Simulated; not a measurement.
# Phonons of Ir-Zn stack of (100) layers

Question: is the lattice of Ir-Zn stack of (100) layers stable, and if so, what are its coupling constant and resistivity?

Program: an electronic-structure code. Level of theory: DFT PBEsol, scalar-relativistic, plane waves, PAW. Results are calculated unless marked as measured.

Most raw output is cut from this account.

### 1. The structure

The cell holds 2 atoms: 1 Ir and 1 Zn. Cell: a = 2.776 Å, b = 2.776 Å, c = 12.963 Å, α = 90.0°, β = 90.0°, γ = 90.0°. Vacuum lies along c.

### 2. Rough relaxation

Large forces or a large pressure at the start call for a first relaxation with loose thresholds.

input.yaml reads:

```yaml
crystal:
  lattice:
    - [2.77596, 0.0, 0.0]
    - [0.0, 2.77596, 0.0]
    - [0.0, 0.0, 12.9629]
  atoms:
    - { symbol: Ir, position: [0.0, 0.0, 0.42428782] }
    - { symbol: Zn, position: [0.5, 0.5, 0.57571218] }
  periodic: [true, true, false]
kpoints:
  mp_grid: { grid: [8, 8, 1] }
hamiltonian:
  xc: pbesol
scf:
  occupations: { method: gaussian, width: 0.1 }
output:
  forces: true
  stress: true
  eigenvalues: true
relax:
  adjacent_minimum: "off"
  f_tol: 0.05
  max_steps: 80
  cell: { stress_2d_tol: 0.02 }
```

On the command line:

```
$ dft run input.yaml --threads 4 --pin off --max-ram 16384MiB --backend cpu --events-out ev --progress --plain --runs-dir out
```

Elapsed: 18 s, on 4 threads of Arm Neoverse V2, shared host; peak memory 0.49 GiB.

Relaxation path:

```
step  energy less that of the first step (eV)  largest force component (eV/Å)  volume (Å³)
   1                                   0.0000                          1.3552       213.65
   2                                  -0.4340                          1.0815       193.22
   3                                  -0.5280                          0.0375       191.32
   4                                  -0.5600                          0.0916       183.41
   5                                  -0.5611                          0.0184       182.51
   6                                  -0.5611                          0.0010       182.57
  7*                                  -0.5584                          0.0004       182.57
   8                                  -0.5584                          0.0007       182.62
  9*                                  -0.5584                          0.0007       182.62
```

Relaxation steps marked * repeat the geometry before them on a plane-wave basis chosen anew for their cell, so energy and pressure can jump there.

Forces are held to the 8 operations that the run works with; a distortion that breaks them can't arise in this run.

```
cell as run  before  after  change
      a (Å)   2.776  2.566  -7.5 %
      b (Å)   2.776  2.566  -7.5 %
```

The atoms that moved most (Å, along periodic axes as changes of fractional coordinates times the final cell, across vacuum about the mean position):

```
atom     dx     dy      dz  length
 Ir1  0.000  0.000   0.025   0.025
 Zn2  0.000  0.000  -0.025   0.025
```

Final coordinates:

```xyz
2
Lattice="2.5665 0.0000 0.0000 0.0000 2.5665 0.0000 0.0000 0.0000 27.7258" Properties=species:S:1:pos:R:3
Ir    0.0000    0.0000    5.5254
Zn    1.2832    1.2832    7.4375
```

Numbers from this step:

```yaml
metallic_on_mesh: yes
gap_on_the_k_mesh: 0 eV
```

The relaxation ends with a largest force component of 7.3e-4 eV/Å.

### 3. Relaxation

Lattice constant and positions set the bands and the force constants, so the cell is relaxed first.

input.yaml reads:

```yaml
crystal:
  lattice:
    - [2.5664681063, 0.0, 0.0]
    - [0.0, 2.5664681063, 0.0]
    - [0.0, 0.0, 27.7257976725]
  atoms:
    - { symbol: Ir, position: [0.0, 0.0, 0.1992857161] }
    - { symbol: Zn, position: [0.5, 0.5, 0.2682535826] }
  periodic: [true, true, false]
kpoints:
  mp_grid: { grid: [12, 12, 1] }
hamiltonian:
  xc: pbesol
scf:
  occupations: { method: gaussian, width: 0.1 }
output:
  forces: true
  stress: true
  eigenvalues: true
  write_density: true
  write_potential: true
  elf: true
  volumetric_format: npy
relax:
  adjacent_minimum: "off"
  f_tol: 0.005
  max_steps: 80
  cell: { stress_2d_tol: 0.02 }
```

Wall time 20 s (4 threads); peak memory 0.5 GiB.

Relaxation path:

```
step  energy less that of the first step (eV)  largest force component (eV/Å)  volume (Å³)
   1                                   0.0000                          0.0929       182.62
   2                                  -0.0009                          0.0287       182.40
   3                                  -0.0014                          0.0012       181.54
   4                                  -0.0013                          0.0001       181.64
   5                                  -0.0012                          0.0001       181.64
```

The log counts 1 steps on a newly chosen plane-wave basis, not all of them marked here; energy and pressure can jump at such steps.

```
cell as run  before  after  change
      a (Å)   2.566  2.560  -0.3 %
      b (Å)   2.566  2.560  -0.3 %
```

The atoms that moved most (Å, along periodic axes as changes of fractional coordinates times the final cell, across vacuum about the mean position):

```
atom     dx     dy      dz  length
 Ir1  0.000  0.000  -0.014   0.014
 Zn2  0.000  0.000   0.014   0.014
```

The relaxed structure:

```
Ir Zn
1.0
     2.55957    0.00000    0.00000
     0.00000    2.55957    0.00000
     0.00000    0.00000   27.72580
Ir Zn
1 1
Direct
  0.00000 0.00000 0.19880
  0.50000 0.50000 0.26874
```

ELF in the ca plane at fractional y = 0.000, with atoms of Ir within 0.2 Å of it. It is the smooth field of the valence electrons, not physical close to the nuclei.

Ten even steps from '0' (0.00) to '9' (0.64), each cell a mean:
```
00000000012358989855444432100000000000000000
00000000012346898654444442100000000000000000
00000000012344565444445543200000000000000000
00000000002355554444445553210000000000000000
00000000012345554444445543200000000000000000
00000000012345787554444543100000000000000000
00000000012347999754444432100000000000000000
00000000012459969855434332100000000000000000
```
Columns run along c (16.0 Å, from fractional 0.00 to 0.58 of the cell), rows up along a (2.6 Å). Atoms in or near the plane, at fractional coordinates: Ir at (0.20, 0.00).

Valence density in the ca plane at fractional y = 0.000, with atoms of Ir within 0.2 Å of it. It is the smooth field of the valence electrons, not physical close to the nuclei.

Values in e/Å³, 5 rows by 16 columns, each cell a mean:
```
0.0 0.0 0.0 0.0 0.7 6.5 1.8 0.2 0.1 0.0 0.0 0.0 0.0 0.0 0.0 0.0
0.0 0.0 0.0 0.0 0.2 1.6 0.6 0.2 0.1 0.0 0.0 0.0 0.0 0.0 0.0 0.0
0.0 0.0 0.0 0.0 0.2 0.6 0.4 0.3 0.1 0.0 0.0 0.0 0.0 0.0 0.0 0.0
0.0 0.0 0.0 0.0 0.4 3.2 0.9 0.2 0.1 0.0 0.0 0.0 0.0 0.0 0.0 0.0
0.0 0.0 0.0 0.0 0.9 7.8 2.4 0.2 0.1 0.0 0.0 0.0 0.0 0.0 0.0 0.0
```
Columns run along c (16.0 Å, from fractional 0.00 to 0.58 of the cell), rows up along a (2.6 Å). Atoms in or near the plane, at fractional coordinates: Ir at (0.20, 0.00).

Electrostatic potential energy in the ca plane at fractional y = 0.000, with atoms of Ir within 0.2 Å of it. With pseudopotentials it is smooth inside the atoms' cores, unlike the true potential.

Ten even steps from '0' (-58 eV) to '9' (1 eV), each cell a mean:
```
99999999999972000379999999999999999999999999
99999999999985101589999999999999999999999999
99999999999998656889889999999999999999999999
99999999999999888898889999999999999999999999
99999999999998767898889999999999999999999999
99999999999986313689999999999999999999999999
99999999999983000489999999999999999999999999
99999999999972000279999999999999999999999999
```
Columns run along c (16.0 Å, from fractional 0.00 to 0.58 of the cell; values clipped at the 3rd and 97th percentile), rows up along a (2.6 Å). Atoms in or near the plane, at fractional coordinates: Ir at (0.20, 0.00).

The relaxation ends with a largest force component of 6.6e-5 eV/Å.

### 4. Tight relaxation

No force is left; the cell is relaxed once more with another smearing and tight thresholds.

input.yaml, the sections that differ from step 3:

```yaml
crystal:
  lattice:
    - [2.5595743136, 0.0, 0.0]
    - [0.0, 2.5595743136, 0.0]
    - [0.0, 0.0, 27.7257976725]
  atoms:
    - { symbol: Ir, position: [0.0, 0.0, 0.1987981679] }
    - { symbol: Zn, position: [0.5, 0.5, 0.2687411308] }
  periodic: [true, true, false]
scf:
  occupations: { method: methfessel_paxton, width: 0.2 }
relax:
  adjacent_minimum: "off"
  f_tol: 0.001
  max_steps: 60
  cell: { stress_2d_tol: 0.002 }
# kpoints, hamiltonian, output: as in step 3
```

Elapsed: 21 s, on 4 threads; peak memory 0.5 GiB.

Little changed from the start: no atom moved by 0.005 Å and no cell edge by 0.1 %.

ELF in the ca plane at fractional y = 0.000, with atoms of Ir within 0.2 Å of it. It is the smooth field of the valence electrons, not physical close to the nuclei.

Values, 5 rows by 16 columns, each cell a mean:
```
0.00 0.00 0.01 0.10 0.34 0.61 0.45 0.29 0.27 0.12 0.02 0.00 0.00 0.00 0.00 0.00
0.00 0.00 0.01 0.09 0.27 0.41 0.32 0.29 0.33 0.17 0.02 0.00 0.00 0.00 0.00 0.00
0.00 0.00 0.01 0.08 0.30 0.33 0.31 0.28 0.34 0.18 0.02 0.00 0.00 0.00 0.00 0.00
0.00 0.00 0.01 0.09 0.28 0.53 0.36 0.29 0.31 0.15 0.02 0.00 0.00 0.00 0.00 0.00
0.00 0.00 0.01 0.11 0.37 0.56 0.49 0.28 0.26 0.11 0.02 0.00 0.00 0.00 0.00 0.00
```
Columns run along c (16.0 Å, from fractional 0.00 to 0.58 of the cell), rows up along a (2.6 Å). Atoms in or near the plane, at fractional coordinates: Ir at (0.20, 0.00).

Valence density in the ca plane at fractional y = 0.000, with atoms of Ir within 0.2 Å of it. It is the smooth field of the valence electrons, not physical close to the nuclei.

Ten steps, logarithmic in the rise over the least value, from '0' (0.0 e/Å³) to '9' (9.0 e/Å³), each cell a mean:
```
00000000000147999742211100000000000000000000
00000000000135888532221100000000000000000000
00000000000124565432222100000000000000000000
00000000000123444332322100000000000000000000
00000000000123454332222100000000000000000000
00000000000125777532221100000000000000000000
00000000000136999642211100000000000000000000
00000000000147999742211100000000000000000000
```
Columns run along c (16.0 Å, from fractional 0.00 to 0.58 of the cell), rows up along a (2.6 Å). Atoms in or near the plane, at fractional coordinates: Ir at (0.20, 0.00).

Electrostatic potential energy in the ca plane at fractional y = 0.000, with atoms of Ir within 0.2 Å of it. With pseudopotentials it is smooth inside the atoms' cores, unlike the true potential.

Values in eV, 5 rows by 16 columns, each cell a mean:
```
  1   1   0   0 -13 -57 -27  -3  -2  -1  -1  -1  -1  -1  -1  -1
  1   1   0   0  -5 -28 -11  -6  -3  -1  -1  -1  -1  -1  -1  -1
  1   1   1   0  -3 -11  -6  -7  -3  -1  -1  -1  -1  -1  -1  -1
  1   1   0   0  -8 -43 -17  -5  -3  -1  -1  -1  -1  -1  -1  -1
  1   1   0   0 -16 -58 -30  -3  -2  -1  -1  -1  -1  -1  -1  -1
```
Columns run along c (16.0 Å, from fractional 0.00 to 0.58 of the cell; values clipped at the 3rd and 97th percentile), rows up along a (2.6 Å). Atoms in or near the plane, at fractional coordinates: Ir at (0.20, 0.00).

### 5. Phonons by linear response: q 2×2×1, k 6×6×1

Before any scattering is computed, the phonons show whether the structure is a minimum.

input.yaml reads:

```yaml
crystal:
  lattice:
    - [2.5602894987, 0.0, 0.0]
    - [0.0, 2.5602894987, 0.0]
    - [0.0, 0.0, 27.7257976725]
  atoms:
    - { symbol: Ir, position: [0.0, 0.0, 0.1988591029] }
    - { symbol: Zn, position: [0.5, 0.5, 0.2686801958] }
  periodic: [true, true, false]
kpoints:
  mp_grid: { grid: [6, 6, 1] }
hamiltonian:
  xc: pbesol
scf:
  occupations: { method: methfessel_paxton, width: 0.2 }
output:
  eigenvalues: true
phonons:
  method: dfpt
  qmesh: [2, 2, 1]
  temperatures: { t_max: 1000, t_step: 50 }
  qpath:
    path: [[0.0, 0.0, 0.0], [0.0, 0.5, 0.0], [0.5, 0.5, 0.0], [0.0, 0.0, 0.0]]
    npoints: 10
```

Wall time 22 s (4 threads); peak memory 0.7 GiB; 83 s of CPU time.

Numbers from this step:

```yaml
share_of_imaginary_modes_in_the_plain_interpolation_between_solved_wavevectors: 0.2268
highest_frequency_solved_or_plainly_interpolated: 225 cm⁻¹
```

Solved on the 2×2×1 mesh alone; all other wavevectors are interpolated. The phonon branches at the labelled points (cm⁻¹):

```
  point  branch 1  branch 2  branch 3  branch 4  branch 5  branch 6
      Γ         0         0         0        96        96       181
halfway       -37        35        80        88       165       181
      X       -52        61        90        93       170       225
halfway      -100       -48       131       143       149       214
      M      -132      -132       136       168       197       197
halfway       -50       -22        88       152       156       177
      Γ         0         0         0        96        96       181
```

Lowest modes at the softest wavevector of the mesh. The modes at q = (0.500, 0.500, 0.000) (shares of kinetic energy by element, %) (negative means imaginary):

```
mode  frequency (cm⁻¹)  Ir %  Zn %
   1            -132.2   100     0
   2            -132.2   100     0
   3             136.0     0   100
   4             168.3   100     0
   5             196.7     0   100
   6             196.7     0   100
```

Displacements in mode 2 (-132.2 cm⁻¹), the largest set to 1, in the home cell:
```
Ir1 1.00 0.00 0.00
Zn2 0.00 0.12 0.00
```

Displacements in mode 6 (196.7 cm⁻¹), the largest set to 1, in the home cell:
```
Ir1 -0.04  0.04  0.00
Zn2 -1.00  0.92  0.00
```

Among the solved wavevectors the lowest mode, translations apart, is -132 cm⁻¹, imaginary.

### 6. Lattice stability: q 3×3×1, k 9×9×1

An imaginary mode on so few k-points may come from the sampling, so the phonons are repeated with another q and k mesh.

input.yaml, as its differences from that of step 5:

```diff
@@ -10,3 +10,3 @@
 kpoints:
-  mp_grid: { grid: [6, 6, 1] }
+  mp_grid: { grid: [9, 9, 1] }
 hamiltonian:
@@ -19,3 +19,3 @@
   method: dfpt
-  qmesh: [2, 2, 1]
+  qmesh: [3, 3, 1]
   temperatures: { t_max: 1000, t_step: 50 }
```

Wall time 57 s (4 threads); peak memory 1 GiB; 3.6 min of CPU time.

Numbers from this step:

| Quantity | Value |
| --- | --- |
| share of imaginary modes in the plain interpolation between solved wavevectors | 0.2283 |
| highest frequency, solved or plainly interpolated | 221.6 cm⁻¹ |

Solved on the 3×3×1 mesh alone; all other wavevectors are interpolated. The phonon branches at the labelled points (cm⁻¹):

```
  point  branch 1  branch 2  branch 3  branch 4  branch 5  branch 6
      Γ         0         0         0        94        94       166
halfway       -42       -40        64        80       152       180
      X       -56       -12        60        67       162       222
halfway       -92        58        71       136       165       211
      M       -91        71        71       138       199       199
halfway       -55       -23        62       144       148       183
      Γ         0         0         0        94        94       166
```

Lowest modes at the softest wavevector of the mesh. Modes at q = (-0.333, -0.333, 0.000), with each element's share of the kinetic energy (negative means imaginary):

```
mode  frequency (cm⁻¹)  Ir %  Zn %
   1             -81.4    99     1
   2              39.9    97     3
   3              69.6    74    26
   4             146.9    12    88
   5             173.4     3    97
   6             194.5    15    85
```

Displacements in mode 1 (-81.4 cm⁻¹), the largest set to 1, in the home cell (x, y, z of the real part, then of the imaginary part):
```
Ir1 -0.01 -0.01  1.00  0.29  0.29  0.02
Zn2  0.13  0.13  0.02 -0.07 -0.07  0.05
```

Displacements in mode 2 (39.9 cm⁻¹), the largest set to 1, in the home cell (x, y, z of the real part, then of the imaginary part):
```
Ir1 -1.00  1.00  0.00  0.04 -0.04  0.00
Zn2  0.17 -0.17  0.00  0.26 -0.26  0.00
```

The modes has structure finer than the step of the table below, so its rows give means over 10 cm⁻¹, whole bins alone (the curve runs from -103 to 238 cm⁻¹). Peaks (cm⁻¹: height): Ir -90.5: 0.0268, -60.5: 0.0193, -24.0: 0.0195, 61.8: 0.0577, 160.5: 0.0150; Zn 61.8: 0.0214, 102.6: 0.0152, 143.4: 0.0336, 160.5: 0.0437, 177.7: 0.0192, 188.4: 0.0195, 199.2: 0.0308.

Phonopy on the run's constants, 21x21x1 mesh, Gaussian sigma 2.4 cm⁻¹. The modes by wavenumber; means over each step; values in 1/cm⁻¹/cell:

```
wavenumber (cm⁻¹)       Ir       Zn
              -90   0.0208   1.3e-4
              -80   0.0136   2.5e-4
              -70   0.0133   5.0e-4
              -60   0.0158  0.00112
              -50   0.0125  0.00182
              -40   0.0107  0.00269
              -30   0.0132  0.00285
              -20   0.0142  0.00282
              -10  0.00568  0.00114
                0  0.00266   4.2e-4
               10  0.00237   1.9e-4
               20  0.00721   9.8e-4
               30  0.00844  0.00105
               40   0.0120  0.00130
               50   0.0185  0.00244
               60   0.0489   0.0158
               70   0.0359   0.0126
               80  0.00435  0.00894
               90  0.00219   0.0125
              100  0.00182   0.0134
              110  0.00116  0.00965
              120   8.2e-4   0.0119
              130   6.9e-4   0.0104
              140  0.00211   0.0266
              150  0.00281   0.0181
              160   0.0109   0.0340
              170  0.00572   0.0216
              180  0.00256   0.0142
              190  0.00228   0.0164
              200  0.00249   0.0258
              210  0.00149   0.0183
              220   7.6e-4  0.00991
              230   1.3e-5   1.8e-4
```

No LO-TO term; unit eigenvectors of the mass-weighted matrix. Modes at Γ, with each element's share of the kinetic energy:

```
mode  frequency (cm⁻¹)  symmetry  Ir %  Zn %
   1               0.0   unnamed    75    25
   2               0.0   unnamed    75    25
   3               0.0   unnamed    75    25
   4              93.8         E    25    75
   5              93.8         E    25    75
   6             165.6        A1    25    75
```

Displacements in mode 5 (93.8 cm⁻¹), the largest set to 1:
```
Ir1 -0.34  0.01  0.00
Zn2  1.00 -0.04  0.00
```

Displacements in mode 6 (165.6 cm⁻¹), the largest set to 1:
```
Ir1  0.00  0.00 -0.34
Zn2  0.00  0.00  1.00
```

Among the solved wavevectors the lowest mode, translations apart, is -81.4 cm⁻¹, imaginary.

### 7. What came out

```
phonon run of the rows without a label of their own : PBEsol, q 3×3×1, k 9×9×1
softest mode on the q mesh                          : -81.4 cm⁻¹ at q = (-0.333, -0.333, 0)
highest frequency, solved or plainly interpolated   : 222 cm⁻¹
```

In words: The lattice is dynamically unstable at this level: a mode at q = (-0.333, -0.333, 0) is imaginary, 81.4i cm⁻¹, so no harmonic coupling constant or resistivity is defined for this structure. These meshes are coarse, and single modes of a metal can move by tens of cm⁻¹ with the k mesh. The coarser mesh found an imaginary mode at another wavevector, which this mesh lacks. Spin–orbit coupling, left out here, matters for Ir. The structure was built by hand as an ordered model, and its stability against other phases was not tested.

[Logs are printed without paths, hosts, clocks, repeated set-up lines and the standing remarks that a program may print on its own settings, such as how far it seeks lower states.]

[Hosts, paths, dates, database ids (printed as entryN), source tags and the programs' standing remarks are cut or masked in the printed files.]
